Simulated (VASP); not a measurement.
## LaBi2ClO4: what each functional gives for the gap

How does the band gap of LaBi2ClO4 depend on the functional? The starting structure is a cell with measured lattice constants from the literature and the atomic positions of a computed structure of the Materials Project. The atoms were first relaxed with LDA in that cell, in a run that isn't shown, and the relaxed structure is the one below. Meshes and data sets differ where the inputs say so.

Program: VASP 6.6.1. Level of theory: Kohn-Sham DFT with plane waves and PAW; LDA, PBE, r2SCAN, TB-mBJ, LDA + spin-orbit coupling, r2SCAN + spin-orbit coupling, TB-mBJ + spin-orbit coupling and HSE06. Results are calculated unless marked as measured.

## Step 1: The starting structure

The structure is tetragonal, space group P4/mmm (No. 123). The conventional cell has a = 3.986 Å, b = 3.986 Å, c = 9.106 Å, α = 90.00°, β = 90.00°, γ = 90.00°. Nearest to Bi lie 4 O at 2.25 Å. Nearest to La lie 8 O at 2.48 Å. Nearest to Cl lie 8 Bi at 3.46 Å. Nearest to O lie 2 Bi at 2.25 Å and 2 La at 2.48 Å. Farther neighbours and most contacts between anions are not listed.

## Step 2: Bands with LDA

LDA, the lowest rung, knows the local density alone.

Contents of INCAR:

```
SYSTEM = LaBi2ClO4
PREC = Accurate
ENCUT = 460
EDIFF = 1E-06
NELM = 100
ISMEAR = 0
SIGMA = 0.03
LREAL = .FALSE.
ALGO = Normal
GGA = CA
NBANDS = 56
LORBIT = 11
LWAVE = .FALSE.
LCHARG = .FALSE.
KPAR = 8
LASPH = .TRUE.
```

Contents of POSCAR:

```
LaBi2ClO4
1.0
    3.9863000000      0.0000000000      0.0000000000
    0.0000000000      3.9863000000      0.0000000000
    0.0000000000      0.0000000000      9.1063000000
Bi La Cl O
2 1 1 4
Direct
    0.5000000000      0.5000000000      0.7212144630
    0.5000000000      0.5000000000      0.2787855370
    0.0000000000      0.0000000000      0.0000000000
    0.0000000000      0.0000000000      0.5000000000
    0.5000000000      0.0000000000      0.8370285475
    0.5000000000      0.0000000000      0.1629714525
    0.0000000000      0.5000000000      0.8370285475
    0.0000000000      0.5000000000      0.1629714525
```

Contents of KPOINTS:

```
Automatic mesh
0
Gamma
6 6 4
0 0 0
```

Contents of KPOINTS_OPT:

```
Line mode
8
Line-mode
Reciprocal
  0.00000000   0.00000000   0.00000000 GAMMA
  0.00000000   0.50000000   0.00000000 X

  0.00000000   0.50000000   0.00000000 X
  0.50000000   0.50000000   0.00000000 M

  0.50000000   0.50000000   0.00000000 M
  0.00000000   0.00000000   0.00000000 GAMMA

  0.00000000   0.00000000   0.00000000 GAMMA
  0.00000000   0.00000000   0.50000000 Z

  0.00000000   0.00000000   0.50000000 Z
  0.00000000   0.50000000   0.50000000 R

  0.00000000   0.50000000   0.50000000 R
  0.50000000   0.50000000   0.50000000 A

  0.50000000   0.50000000   0.50000000 A
  0.00000000   0.00000000   0.50000000 Z

  0.00000000   0.50000000   0.00000000 X
  0.00000000   0.50000000   0.50000000 R

  0.50000000   0.50000000   0.00000000 M
  0.50000000   0.50000000   0.50000000 A
```

PAW data sets: Bi_d, La, Cl and O (LDA family, release 64).

The run is started by

```sh
> mpirun -np 8 vasp_std
```

Output:

```text
[banner, memory and clock lines left out]
running    8 mpi-ranks, on    1 nodes
 distrk:  each k-point on    1 cores,    8 groups
 distr:  one band on    1 cores,    1 groups

 POSCAR found type information on POSCAR BiLaClO
 POSCAR found :  4 types and       8 ions
|                                                                             |
|           W    W    AA    RRRRR   N    N  II  N    N   GGGG   !!!           |
|           W    W   A  A   R    R  NN   N  II  NN   N  G    G  !!!           |
|           W    W  A    A  R    R  N N  N  II  N N  N  G       !!!           |
|           W WW W  AAAAAA  RRRRR   N  N N  II  N  N N  G  GGG   !            |
|           WW  WW  A    A  R   R   N   NN  II  N   NN  G    G                |
|           W    W  A    A  R    R  N    N  II  N    N   GGGG   !!!           |
|                                                                             |
|     For optimal performance we recommend to set                             |
|       NCORE = 2 up to number-of-cores-per-socket                            |
|     NCORE specifies how many cores store one orbital (NPAR=cpu/NCORE).      |
|     This setting can greatly improve the performance of VASP for DFT.       |
|     The default, NCORE=1 might be grossly inefficient on modern             |
|     multi-core architectures or massively parallel machines. Do your        |
|     Unfortunately you need to use the default for GW and RPA                |
|     calculations (for HF NCORE is supported but not extensively tested      |
|     yet).                                                                   |
|                                                                             |

 LDA part: xc-table for (Slater(with rela. corr.)+CA(PZ))
 , standard interpolation
 POSCAR, INCAR and KPOINTS ok, starting setup
 FFT: planning ... GRIDC
 FFT: planning ... GRID_SOFT
 FFT: planning ... GRID
 WAVECAR not read
 entering main loop
       N       E                     dE             d eps       ncg     rms          rms(c)
DAV:   1     0.849261712988E+03    0.84926E+03   -0.29629E+04  3944   0.163E+03
DAV:   2     0.105072737749E+03   -0.74419E+03   -0.65602E+03  3616   0.446E+02
DAV:   3    -0.537591715255E+02   -0.15883E+03   -0.15109E+03  3888   0.197E+02
DAV:   4    -0.657064405630E+02   -0.11947E+02   -0.11765E+02  4656   0.579E+01
DAV:   5    -0.663554656137E+02   -0.64903E+00   -0.64759E+00  5824   0.126E+01    0.169E+01
DAV:   6    -0.568326968500E+02    0.95228E+01   -0.27329E+01  5320   0.483E+01    0.709E+00
DAV:   7    -0.564495053011E+02    0.38319E+00   -0.56417E+00  4744   0.141E+01    0.402E+00
DAV:   8    -0.562272996843E+02    0.22221E+00   -0.92181E-01  5232   0.458E+00    0.132E+00
DAV:   9    -0.561924641511E+02    0.34836E-01   -0.11797E-01  5280   0.201E+00    0.496E-01
DAV:  10    -0.561921237524E+02    0.34040E-03   -0.34377E-02  4448   0.111E+00    0.201E-01
DAV:  11    -0.561920823069E+02    0.41445E-04   -0.34167E-03  5408   0.361E-01    0.101E-01
DAV:  12    -0.561921147836E+02   -0.32477E-04   -0.58494E-04  5000   0.140E-01    0.279E-02
DAV:  13    -0.561921209172E+02   -0.61336E-05   -0.72624E-05  5064   0.431E-02    0.162E-02
DAV:  14    -0.561921183556E+02    0.25617E-05   -0.22209E-05  4744   0.261E-02    0.627E-03
DAV:  15    -0.561921185065E+02   -0.15087E-06   -0.36729E-06  4016   0.904E-03
   1 F= -.56192119E+02 E0= -.56192119E+02  d E =-.641228E-28
 Start KPOINTS_OPT (optional k-point list driver)
k-point batch [1-30\72]
       N       E                     dE             ncg
DAV:   1     0.118045016380E+05   -0.23093E+05     3928
DAV:   2    -0.969193593745E+04   -0.21496E+05     3496
DAV:   3    -0.142844863301E+05   -0.45926E+04     4024
DAV:   4    -0.146334015634E+05   -0.34892E+03     4696
DAV:   5    -0.146543780815E+05   -0.20977E+02     5856
DAV:   6    -0.146549243972E+05   -0.54632E+00     4992
DAV:   7    -0.146549611324E+05   -0.36735E-01     6128
DAV:   8    -0.146549624056E+05   -0.12733E-02     5072
DAV:   9    -0.146549624930E+05   -0.87341E-04     5704
DAV:  10    -0.146549624964E+05   -0.34271E-05     2992
DAV:  11    -0.146549624969E+05   -0.45535E-06     2416
[...]
k-point batch [61-72\72]
       N       E                     dE             ncg
DAV:   1     0.360238301988E+05   -0.21412E+05     1512
DAV:   2     0.273332165054E+05   -0.86906E+04     1408
DAV:   3     0.255104905675E+05   -0.18227E+04     1576
DAV:   4     0.253784314177E+05   -0.13206E+03     1904
DAV:   5     0.253705911617E+05   -0.78403E+01     2312
DAV:   6     0.253703291512E+05   -0.26201E+00     2056
DAV:   7     0.253703127335E+05   -0.16418E-01     2376
DAV:   8     0.253703122400E+05   -0.49346E-03     2024
DAV:   9     0.253703122013E+05   -0.38710E-04     2320
DAV:  10     0.253703122003E+05   -0.98293E-06     1256
```

Run time: 2 min. Hardware: 8 MPI ranks of AMD EPYC 7R43, shared host; peak memory 3.3 GiB.

Lines that name or quote the potential files are left out of all logs, and their timing lines are given in words.

From OUTCAR (step 2):

```text
ion  position               nearest neighbor table
   1  0.500  0.500  0.721-   5 2.25   7 2.25   5 2.25   7 2.25   3 3.79   3 3.79   3 3.79   3 3.79

  LATTYP: Found a simple tetragonal cell.
 ALAT       =     3.9863000000
 C/A-ratio  =     2.2843990668

 Subroutine GETGRP returns: Found 16 space group operations
 (whereof 16 operations were pure point group operations)

The static configuration has the point symmetry D_4h.

 Found     30 irreducible k-points:

   k-points           NKPTS =     30   k-points in BZ     NKDIM =     30   number of bands    NBANDS=     56

   dimension x,y,z NGX =    28 NGY =   28 NGZ =   64
   dimension x,y,z NGXF=    56 NGYF=   56 NGZF=  128

   ENCUT  =  460.0 eV  33.81 Ry    5.81 a.u.   6.97  6.97 15.92*2*pi/ulx,y,z

   NELECT =      72.0000    total number of electrons

 k-points in reciprocal lattice and weights: Automatic mesh
   0.00000000  0.00000000  0.00000000       0.007
   0.16666667  0.00000000  0.00000000       0.028
   0.33333333  0.00000000  0.00000000       0.028
   0.50000000  0.00000000  0.00000000       0.014
   0.16666667  0.16666667  0.00000000       0.028
   0.33333333  0.16666667  0.00000000       0.056
   0.50000000  0.16666667  0.00000000       0.028
   0.33333333  0.33333333  0.00000000       0.028
   0.50000000  0.33333333  0.00000000       0.028
[...]
0.50000000  0.33333333  0.50000000       0.028
   0.50000000  0.50000000  0.50000000       0.007

 average (electrostatic) potential at core
       1-105.3173       2-105.3173       3 -95.9997       4 -93.0605       5 -69.8399
       6 -69.8399       7 -69.8399       8 -69.8399

 E-fermi :   4.8113

 k-point     1 :       0.0000    0.0000    0.0000
  band No.  band energies     occupation
    ...
     32       3.4276      2.00000
     33       3.6120      2.00000
     34       4.1128      2.00000
     35       4.1128      2.00000
     36       4.1808      2.00000
     37       5.6616      0.00000
     38       8.0935      0.00000
     39       9.9677      0.00000
     40       9.9766      0.00000
     41       9.9766      0.00000
    ...

 k-point     2 :       0.1667    0.0000    0.0000
  band No.  band energies     occupation
    ...
     32       3.4747      2.00000
     33       3.6954      2.00000
     34       3.9849      2.00000
     35       4.0220      2.00000
     36       4.3340      2.00000
     37       6.5381      0.00000
     38       8.1435      0.00000
     39       9.4561      0.00000
     40       9.9640      0.00000
     41       9.9906      0.00000
    ...

 k-point     3 :       0.3333    0.0000    0.0000
  band No.  band energies     occupation
    ...
     32       3.4879      2.00000
     33       3.7845      2.00000
     34       3.8782      2.00000
     35       4.1299      2.00000
     36       4.4181      2.00000
     37       7.8860      0.00000
     38       8.4798      0.00000
     39       8.8432      0.00000
     40       9.8103      0.00000
     41       9.8571      0.00000
    ...

  Total       -5.4405688     -5.4405688     -3.2590999      0.0000000      0.0000000      0.0000000
  in kB      -60.2383376    -60.2383376    -36.0849693      0.0000000      0.0000000      0.0000000
  external PRESSURE =     -52.1872148 kB  Pullay stress =       0.0000000 kB

  energy-cutoff  :      460.00
  volume of cell :      144.70
      direct lattice vectors                 reciprocal lattice vectors
     3.986300000  0.000000000  0.000000000     0.250859193  0.000000000  0.000000000
     0.000000000  3.986300000  0.000000000     0.000000000  0.250859193  0.000000000
     0.000000000  0.000000000  9.106300000     0.000000000  0.000000000  0.109814085

 POSITION                                       TOTAL-FORCE (eV/Angst)
 -----------------------------------------------------------------------------------
      1.99315      1.99315      6.56760        -0.000000      0.000000     -0.018047
      1.99315      1.99315      2.53870         0.000000      0.000000      0.018047
      0.00000      0.00000      0.00000        -0.000000     -0.000000      0.000000
      0.00000      0.00000      4.55315        -0.000000     -0.000000      0.000000
      1.99315      0.00000      7.62223        -0.000000     -0.000000     -0.008654
      1.99315      0.00000      1.48407        -0.000000     -0.000000      0.008654
      0.00000      1.99315      7.62223        -0.000000     -0.000000     -0.008654
      0.00000      1.99315      1.48407        -0.000000     -0.000000      0.008654
 -----------------------------------------------------------------------------------
    total drift:                                0.000000      0.000000      0.000000

  FREE ENERGIE OF THE ION-ELECTRON SYSTEM (eV)
  ---------------------------------------------------
  free  energy   TOTEN  =       -56.1921185065 eV

  energy  without entropy=      -56.1921185065  energy(sigma->0) =      -56.19211851

 total charge
# of ion       s       p       d       f       tot
--------------------------------------------------
    1        1.602   0.927  10.023   0.000  12.552
    2        1.602   0.927  10.023   0.000  12.552
    3        2.038   5.711   0.594   0.260   8.603
    4        1.593   3.471   0.000   0.000   5.065
    5        1.567   3.418   0.000   0.000   4.984
    6        1.567   3.418   0.000   0.000   4.984
    7        1.567   3.418   0.000   0.000   4.984
    8        1.567   3.418   0.000   0.000   4.984
--------------------------------------------------
tot         13.102  24.706  20.640   0.260  58.708

[... 3 further parts left out ...]
```

Spin-orbit coupling is off here; with elements this heavy it can split and shift levels by tenths of an eV, and by up to about 1 eV where a band edge is a 6p state. At this level the cell is under a tension of 5.2 GPa, so at these settings it is away from equilibrium.

LDA gives a least gap of 1.076 eV, and a least direct gap of 1.481 eV.

## Step 3: Bands with PBE

PBE, the usual starting point, adds the gradient of the density.

INCAR, as its differences from that of step 2:

```diff
@@ -9,3 +9,3 @@
 ALGO = Normal
-GGA = CA
+GGA = PE
 NBANDS = 56
```

POSCAR is that of step 2.

KPOINTS is that of step 2.

KPOINTS_OPT is that of step 2.

PAW data sets: Bi_d, La, Cl and O (PBE family, release 64).

The run is started by

```sh
> mpirun -np 8 vasp_std
```

Output:

```text
[banner, memory and clock lines left out]
running    8 mpi-ranks, on    1 nodes
[...]
[... a notice as in an earlier step ...]

 LDA part: xc-table for (Slater+PW92), standard interpolation
 POSCAR, INCAR and KPOINTS ok, starting setup
[...]
entering main loop
       N       E                     dE             d eps       ncg     rms          rms(c)
DAV:   1     0.866685683104E+03    0.86669E+03   -0.29672E+04  3920   0.162E+03
DAV:   2     0.113259222939E+03   -0.75343E+03   -0.66214E+03  3624   0.447E+02
DAV:   3    -0.478953257789E+02   -0.16115E+03   -0.15276E+03  3912   0.198E+02
DAV:   4    -0.600229529636E+02   -0.12128E+02   -0.11942E+02  4600   0.581E+01
[...]
DAV:  14    -0.503338109814E+02   -0.35752E-06   -0.29949E-05  4864   0.304E-02    0.770E-03
DAV:  15    -0.503338138997E+02   -0.29183E-05   -0.75463E-06  3744   0.117E-02    0.302E-03
DAV:  16    -0.503338141536E+02   -0.25391E-06   -0.10318E-06  3368   0.586E-03
   1 F= -.50333814E+02 E0= -.50333814E+02  d E =-.693878E-20
 Start KPOINTS_OPT (optional k-point list driver)
k-point batch [1-30\72]
       N       E                     dE             ncg
DAV:   1     0.125754281606E+05   -0.22322E+05     3928
DAV:   2    -0.914471097375E+04   -0.21720E+05     3480
DAV:   3    -0.137969610966E+05   -0.46523E+04     4048
DAV:   4    -0.141492589155E+05   -0.35230E+03     4632
[...]
DAV:   9    -0.141711287739E+05   -0.63257E-04     5728
DAV:  10    -0.141711287764E+05   -0.24758E-05     2912
DAV:  11    -0.141711287767E+05   -0.35035E-06     2464
[...]
k-point batch [61-72\72]
       N       E                     dE             ncg
DAV:   1     0.362876440963E+05   -0.21148E+05     1528
DAV:   2     0.275066163576E+05   -0.87810E+04     1432
DAV:   3     0.256973541512E+05   -0.18093E+04     1576
DAV:   4     0.255731060698E+05   -0.12425E+03     1872
[...]
DAV:   9     0.255651551014E+05   -0.40763E-04     2344
DAV:  10     0.255651551002E+05   -0.12022E-05     1264
DAV:  11     0.255651551000E+05   -0.12245E-06      960
```

Run time: 1.7 min. Hardware: 8 MPI ranks; peak memory 3.5 GiB; 14 min of CPU time.

OUTCAR, selected parts (step 3):

```text
  Total        1.2540202      1.2540202      2.5604180      0.0000000     -0.0000000      0.0000000
  in kB       13.8845942     13.8845942     28.3491168      0.0000000     -0.0000000      0.0000000
  external PRESSURE =      18.7061017 kB  Pullay stress =       0.0000000 kB

 POSITION                                       TOTAL-FORCE (eV/Angst)
 -----------------------------------------------------------------------------------
      1.99315      1.99315      6.56760         0.000000      0.000000     -0.534193
      1.99315      1.99315      2.53870         0.000000     -0.000000      0.534193
      0.00000      0.00000      0.00000         0.000000      0.000000      0.000000
      0.00000      0.00000      4.55315         0.000000      0.000000      0.000000
      1.99315      0.00000      7.62223        -0.000000      0.000000      0.013806
      1.99315      0.00000      1.48407         0.000000     -0.000000     -0.013806
      0.00000      1.99315      7.62223         0.000000      0.000000      0.013806
      0.00000      1.99315      1.48407         0.000000      0.000000     -0.013806
 -----------------------------------------------------------------------------------
    total drift:                                0.000000      0.000000      0.000000

  FREE ENERGIE OF THE ION-ELECTRON SYSTEM (eV)
  ---------------------------------------------------
  free  energy   TOTEN  =       -50.3338141536 eV

  energy  without entropy=      -50.3338141536  energy(sigma->0) =      -50.33381415

[... 2 parts as in an earlier step ...]

[... 1 further part left out ...]
[key lines of the parts left out:]
E-fermi :   5.0483
```

PBE gives a least gap of 1.217 eV, and a least direct gap of 1.584 eV. The least gap is +0.141 eV from that of LDA.

[end of part 1 of 3]

[Lines on the potential files, build, host, timing and source positions are cut from VASP's logs without a mark.]

[Logs are printed without paths, hosts, clocks, repeated set-up lines and the standing remarks that a program may print on its own settings, such as how far it seeks lower states.]

[Hosts, paths, dates, database ids (printed as entryN), source tags and the programs' standing remarks are cut or masked in the printed files.]
